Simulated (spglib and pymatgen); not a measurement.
Space group P-62m (No. 189); a = b = 6.9648 Å, c = 4.1564 Å, α = β = 90.00°, γ = 120.00°

```tsv
atom	site	symmetry	x	y	z
Er	3g	m2m	0.5809	0.5809	0.5000
Si	2c	-6..	0.3333	0.6667	0.0000
Si	1b	-62m	0.0000	0.0000	0.5000
Ag	3f	m2m	0.2503	0.2503	0.0000
```

Q: How many optical modes are there at Γ, of which symmetry, and which show in IR and Raman spectra?

A: Point group -6m2, 9 atoms in the primitive cell, 27 modes. Γ = 2A1' + 2A2' + 7E' + A1'' + 4A2'' + 2E''. Acoustic: E' + A2''. IR active: 6E' + 3A2''. Raman active: 2A1' + 6E' + 2E''. Silent: 2A2' + A1''. (Labels as in phonopy's character tables, standard setting.)

Structure: Materials Project mp-1084844, relaxed with DFT. (spglib and pymatgen; tolerance 0.01 Å.)
